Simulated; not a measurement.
The Bader charge of H in a series of structures.

Cell A: MgH2 (rutile, P4₂/mnm), 6 atoms in the cell, k-point mesh 12×8×8 on the run's own vectors.
```yaml
crystal:
  lattice:
    - [0.00000, 0.00000, 3.01298]
    - [4.51632, 0.00000, 0.00000]
    - [0.00000, 4.51632, 0.00000]
  atoms:
    - { symbol: Mg, position: [0.50000, 0.50000, 0.50000] }
    - { symbol: Mg, position: [0.00000, 0.00000, 0.00000] }
    - { symbol: H, position: [0.00000, 0.69565, 0.69565] }
    - { symbol: H, position: [0.00000, 0.30435, 0.30435] }
    - { symbol: H, position: [0.50000, 0.80435, 0.19565] }
    - { symbol: H, position: [0.50000, 0.19565, 0.80435] }
```

Cell B: LaH3 (Fm-3m), 4 atoms in the cell; this is a cell from a database of computed structures that this text hasn't matched to a measured one, k-point mesh 10×10×10 on the run's own vectors.
```xyz
4
Lattice="0.0000 2.7845 2.7845 2.7845 0.0000 2.7845 2.7845 2.7845 0.0000" Properties=species:S:1:pos:R:3 pbc="T T T"
La     0.0000     0.0000     0.0000
H      2.7845     2.7845     2.7845
H      4.1767     4.1767     4.1767
H      1.3922     1.3922     1.3922
```

Computed with an electronic-structure code (plane waves, PAW), the program's default PAW set, cutoff 420 eV. The structures are at rest with PBE. Neutral cells; Fermi-Dirac smearing of at most 0.05 eV in the solids, energies taken to zero width. Cells are local rest points, mostly with their start's symmetry. Spin-orbit coupling is left out. A dispersion term ran beside these levels; it doesn't touch the electrons. Electrons of density maxima off the nuclei are shared among the atoms. Mean over the atoms, with the range where they differ; positive means electrons lost.

### Question
Predict the Bader charge of H (e) of each cell with PBE.

### Answer
```csv
system,PBE
A,-0.82
B,-0.59 (-0.61 to -0.55)
```

With PBE the value of B exceeds that of A by 0.23 e.

The program is an electronic-structure code.
